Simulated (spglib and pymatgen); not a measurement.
**Sm4CdIr: one structure**

Here is the system:

```yaml
crystal:
  lattice:
    - [0.00000, 6.92426, 6.92426]
    - [6.92426, 0.00000, 6.92426]
    - [6.92426, 6.92426, 0.00000]
  atoms:
    - { symbol: Sm, position: [0.15161, 0.54517, 0.15161] }
    - { symbol: Sm, position: [0.15161, 0.15161, 0.54517] }
    - { symbol: Sm, position: [0.15161, 0.15161, 0.15161] }
    - { symbol: Sm, position: [0.54517, 0.15161, 0.15161] }
    - { symbol: Sm, position: [0.30925, 0.69075, 0.69075] }
    - { symbol: Sm, position: [0.30925, 0.30925, 0.69075] }
    - { symbol: Sm, position: [0.69075, 0.30925, 0.30925] }
    - { symbol: Sm, position: [0.69075, 0.69075, 0.30925] }
    - { symbol: Sm, position: [0.69075, 0.30925, 0.69075] }
    - { symbol: Sm, position: [0.30925, 0.69075, 0.30925] }
    - { symbol: Sm, position: [0.93892, 0.56108, 0.56108] }
    - { symbol: Sm, position: [0.93892, 0.93892, 0.56108] }
    - { symbol: Sm, position: [0.56108, 0.93892, 0.93892] }
    - { symbol: Sm, position: [0.56108, 0.56108, 0.93892] }
    - { symbol: Sm, position: [0.56108, 0.93892, 0.56108] }
    - { symbol: Sm, position: [0.93892, 0.56108, 0.93892] }
    - { symbol: Cd, position: [0.92051, 0.23847, 0.92051] }
    - { symbol: Cd, position: [0.92051, 0.92051, 0.23847] }
    - { symbol: Cd, position: [0.92051, 0.92051, 0.92051] }
    - { symbol: Cd, position: [0.23847, 0.92051, 0.92051] }
    - { symbol: Ir, position: [0.35857, 0.92429, 0.35857] }
    - { symbol: Ir, position: [0.35857, 0.35857, 0.92429] }
    - { symbol: Ir, position: [0.35857, 0.35857, 0.35857] }
    - { symbol: Ir, position: [0.92429, 0.35857, 0.35857] }
```

### Question
Determine the space group and list the independent atoms.

### Answer
Cubic, point group -43m, Pearson symbol cF96; the primitive cell holds 24 atoms. Sites, in one of the equivalent choices of origin:

Space group F-43m (No. 216); a = b = c = 13.849 Å, α = β = γ = 90.00°

| atom | site | symmetry | x | y | z |
|---|---|---|---|---|---|
| Sm | 16e | .3m | 0.8484 | 0.8484 | 0.8484 |
| Sm | 24f | 2.mm | 0.0000 | 0.0000 | 0.3093 |
| Sm | 24g | 2.mm | 0.0611 | 0.2500 | 0.2500 |
| Cd | 16e | .3m | 0.0795 | 0.0795 | 0.0795 |
| Ir | 16e | .3m | 0.6414 | 0.6414 | 0.6414 |

Coordinates from mp-1208937 of the Materials Project (computed, not measured). Analysis: spglib and pymatgen, 0.01 Å.
